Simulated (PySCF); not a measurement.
Gas-phase reaction: I2 + 2 BrCl = 2 IBr + Cl2

Computed with PySCF and rigid-rotor harmonic-oscillator thermochemistry at 1 bar. † marks an energy on the PBE0/def2-TZVP geometry and frequencies; other levels use their own. MP2 freezes the core. All species are closed-shell singlets. B3LYP is the form with VWN-RPA correlation. I: scalar-relativistic def2 core potential, no spin-orbit coupling. Br: all electrons, no relativistic terms. MP2 isn't extrapolated to the basis-set limit; its ΔH°(298 K) is -8.8 kJ in def2-SVP and -5.5 kJ in def2-TZVPP. The harmonic model lacks anharmonicity and excited electronic states, which grow with temperature; levels with a mode under 35 cm⁻¹ are left out.

ΔH° and ΔS° at 298 K: B3LYP/def2-TZVP† -8 kJ, 0 J/K; BLYP/def2-TZVP† -8 kJ, 0 J/K; MP2/def2-SVP† -9 kJ, 0 J/K; PBE/def2-TZVP† -8 kJ, 0 J/K; PBE0/def2-TZVP -8 kJ, 0 J/K.

Problem. With the heat capacities included, give log10 K (1 bar) at 500, 800, 1000, 1600, 1800 K from B3LYP/def2-TZVP†, BLYP/def2-TZVP†, MP2/def2-SVP†, PBE/def2-TZVP†, PBE0/def2-TZVP.

Solution. 
```tsv
T (K)	B3LYP/def2-TZVP†	BLYP/def2-TZVP†	MP2/def2-SVP†	PBE/def2-TZVP†	PBE0/def2-TZVP
500	0.9	0.8	0.9	0.8	0.9
800	0.6	0.5	0.6	0.5	0.5
1000	0.4	0.4	0.5	0.4	0.4
1600	0.3	0.3	0.3	0.3	0.3
1800	0.2	0.2	0.3	0.2	0.2
```
